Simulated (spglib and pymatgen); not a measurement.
**ErPt2 in Fd-3m**

Space group Fd-3m, origin choice 1 (No. 227); a = b = c = 7.606 Å, α = β = γ = 90.00°

```tsv
atom	site	symmetry	x	y	z
Er	8b	-43m	0.5000	0.5000	0.5000
Pt	16c	.-3m	0.1250	0.1250	0.1250
```

Q: List all atoms of the conventional cell.

A: 24 atoms, in fractional coordinates:

```csv
atom,x,y,z
Er,0.0000,0.0000,0.5000
Er,0.0000,0.5000,0.0000
Er,0.2500,0.2500,0.7500
Er,0.2500,0.7500,0.2500
Er,0.5000,0.0000,0.0000
Er,0.5000,0.5000,0.5000
Er,0.7500,0.2500,0.2500
Er,0.7500,0.7500,0.7500
Pt,0.1250,0.1250,0.1250
Pt,0.1250,0.3750,0.3750
Pt,0.1250,0.6250,0.6250
Pt,0.1250,0.8750,0.8750
Pt,0.3750,0.1250,0.3750
Pt,0.3750,0.3750,0.1250
Pt,0.3750,0.6250,0.8750
Pt,0.3750,0.8750,0.6250
Pt,0.6250,0.1250,0.6250
Pt,0.6250,0.3750,0.8750
Pt,0.6250,0.6250,0.1250
Pt,0.6250,0.8750,0.3750
Pt,0.8750,0.1250,0.8750
Pt,0.8750,0.3750,0.6250
Pt,0.8750,0.6250,0.3750
Pt,0.8750,0.8750,0.1250
```

The structure is the DFT-relaxed one (GGA, GGA+U or r2SCAN) of Materials Project entry mp-480. By spglib and pymatgen, symprec 0.01 Å.
